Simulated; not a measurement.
C2H3BF2O, SMILES [C@H]1(COB1F)F.

The structure is a stationary point at B3LYP-D3(BJ)/def2-SVP. The structure was generated by enumeration; whether it is a known compound was not checked.

Two levels are set side by side: PBE/def2-TZVPD and PBE0/def2-TZVPD. Energy differences of separate SCF runs at the same geometry; the states with an electron removed or added have multiplicity 2 and 2. Differences are taken from unrounded values.

| quantity | PBE0 |
|---|---|
| vertical ionisation energy (eV) | 11.25 |
| vertical singlet–triplet gap (eV) | 5.97 |

Task: What does PBE give, and how far is it from PBE0? (The exact figures need the calculation; the answer reports its results.)

Result: 
```tsv
quantity	PBE	PBE minus PBE0
vertical ionisation energy (eV)	10.75	-0.51
vertical singlet–triplet gap (eV)	5.50	-0.47
```
